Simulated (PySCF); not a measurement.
Gas-phase reaction: Si(NH2)4 + 3 H2 ⇌ H3SiNH2 + 3 NH3

Method: PySCF energies (xtb for GFN2) plus ideal-gas RRHO corrections (1 bar). † marks an energy on the PBE0/def2-TZVP geometry and frequencies; other levels use their own. MP2 freezes the core. 6-31G* has spherical d functions here. All species are closed-shell singlets. B3LYP is the form with VWN-RPA correlation. Si(NH2)4, H3SiNH2: computed as isolated molecules; such fragments, hydroxides, amides, oligomers or adducts are transient or little studied in the gas. MP2 isn't extrapolated to the basis-set limit; its ΔH°(298 K) is 159.8 kJ in def2-SVP and 198.0 kJ in def2-TZVPP. The harmonic model lacks anharmonicity and excited electronic states, which grow with temperature; levels with a mode under 35 cm⁻¹ are left out. Internal rotation in Si(NH2)4, H3SiNH2 is treated as a harmonic vibration of one conformer, which makes the entropy rough.

```csv
level,"ΔE electronic, kJ","ΔH°(298 K), kJ","ΔS°(298 K), J/K","ΔG°(1200 K), kJ"
B3LYP/def2-TZVP†,125,163,114,68
GFN2-xTB,3,49,92,-21
HF/6-31G*,92,137,119,37
M06-2X/def2-TZVP†,183,221,114,126
MP2/def2-SVP†,122,160,114,64
MP2/def2-TZVPP†,161,198,114,103
PBE0/def2-SVP†,109,146,114,51
r2SCAN/def2-TZVP†,159,197,114,101
LDA/def2-TZVP†,162,199,114,104
ωB97X-V/def2-TZVP†,146,184,114,88
```
ΔH° is lowest at GFN2-xTB and highest at M06-2X/def2-TZVP†. No reference value is set beside these.
